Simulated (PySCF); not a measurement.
Gas-phase reaction: 3 CH3SH + 4 C2H2 (acetylene) = 3 CS + 4 C2H5

Energies from PySCF, thermal terms from the rigid-rotor harmonic-oscillator model, ideal gas at 1 bar. † marks an energy on the PBE0/def2-TZVP geometry and frequencies. CCSD(T) freezes the core. Open shells (unrestricted): C2H5 (multiplicity 2); the rest are closed-shell singlets. CCSD(T) isn't extrapolated to the basis-set limit. Warning, large T1 diagnostic: CS (CCSD(T)/def2-SVP†).

CCSD(T)/def2-SVP† gives ΔH°(298 K) = 361 kJ.

Problem. What do LDA/def2-TZVP†, r2SCAN/def2-TZVP†, M06-2X/def2-TZVP† give?

Solution. LDA/def2-TZVP†: 545 kJ; r2SCAN/def2-TZVP†: 381 kJ; M06-2X/def2-TZVP†: 500 kJ. For scale, ΔH°(298 K) is 361 kJ at this level, 468 kJ at ωB97M-V/def2-TZVP†, and runs from 179 to 842 kJ over the 20 levels computed.
